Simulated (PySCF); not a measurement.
Gas-phase reaction: 2 HCN + C₄H₁₀ (isobutane) ⇌ 2 N + 2 C₃H₆ (cyclic)

Method: PySCF energies plus ideal-gas RRHO corrections (1 bar). Table values come from the NASA 1993 polynomials. † marks an energy on the PBE0/def2-TZVP geometry and frequencies; other levels use their own. Open shells (unrestricted): N (multiplicity 4); the rest are closed-shell singlets.

BLYP/def2-TZVP† gives ΔH°(298 K) = 989.6 kJ.

Q: What does PBE/def2-SVP give, and where does the table lie?

A: PBE/def2-SVP: 947.3 kJ. Table: 916.9 kJ.
